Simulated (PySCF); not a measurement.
Gas-phase reaction: 3 BF(OH)2 + 2 B3O3H3 = 6 HBO2 + 3 BH2F

Computed with PySCF and rigid-rotor harmonic-oscillator thermochemistry at 1 bar. † marks an energy on the PBE0/def2-TZVP geometry and frequencies; other levels use their own. CCSD(T) freezes the core. 6-31G* has spherical d functions here. All species are closed-shell singlets. B3LYP is the form with VWN-RPA correlation. BF(OH)2, BH2F: computed as isolated molecules; such fragments, hydroxides, amides, oligomers or adducts are transient or little studied in the gas. CCSD(T) isn't extrapolated to the basis-set limit; its ΔH°(298 K) is 1237.5 kJ in def2-SVP and 1261.3 kJ in def2-TZVPP. The harmonic model lacks anharmonicity and excited electronic states, which grow with temperature; levels with a mode under 35 cm⁻¹ are left out. Internal rotation in BF(OH)2 is treated as a harmonic vibration of one conformer, which makes the entropy rough.

ΔH° and ΔS° at 298 K: B3LYP/def2-TZVP† 1166 kJ, 722 J/K; BLYP/def2-TZVP† 1037 kJ, 722 J/K; CCSD(T)/def2-TZVPP† 1261 kJ, 722 J/K; HF/6-31G* 1346 kJ, 728 J/K.

Task: With the heat capacities included, give log10 K (1 bar) at 600, 1000, 1200, 1800, 2000 K from B3LYP/def2-TZVP†, BLYP/def2-TZVP†, CCSD(T)/def2-TZVPP†, HF/6-31G*.

Result: 
| T (K) | B3LYP/def2-TZVP† | BLYP/def2-TZVP† | CCSD(T)/def2-TZVPP† | HF/6-31G* |
|---|---|---|---|---|
| 600 | -63.7 | -52.4 | -71.9 | -79.0 |
| 1000 | -23.3 | -16.6 | -28.3 | -32.3 |
| 1200 | -13.4 | -7.8 | -17.5 | -20.7 |
| 1800 | 2.8 | 6.6 | 0.1 | -1.8 |
| 2000 | 6.0 | 9.4 | 3.5 | 1.9 |
